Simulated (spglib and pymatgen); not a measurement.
Space group F-43m (No. 216); a = 5.9987 Å, b = 5.9987 Å, c = 5.9987 Å, α = 90.00°, β = 90.00°, γ = 90.00°

| atom | site | symmetry | x | y | z |
|---|---|---|---|---|---|
| Be | 16e | .3m | 0.3736 | 0.3736 | 0.3736 |
| Al | 4d | -43m | 0.7500 | 0.7500 | 0.7500 |
| Ni | 4a | -43m | 0.0000 | 0.0000 | 0.0000 |

The cell is strained by -2 % along [100]; perpendicular directions and fractional coordinates are kept.

### Question
What space group results, and how do the sites split?

### Answer
Tetragonal, point group -42m (order 8, from 24), Pearson symbol tI12. Sites in one of the equivalent settings:

Space group I-4m2 (No. 119); a = b = 4.2417 Å, c = 5.8787 Å, α = β = γ = 90.00°

```tsv
atom	site	symmetry	x	y	z
Be	8i	.m.	0.2528	0.0000	0.3736
Al	2c	-4m2	0.0000	0.5000	0.2500
Ni	2a	-4m2	0.0000	0.0000	0.0000
```

The structure is the DFT-relaxed one (GGA, GGA+U or r2SCAN) of Materials Project entry mp-1227279. By spglib and pymatgen, symprec 0.01 Å.
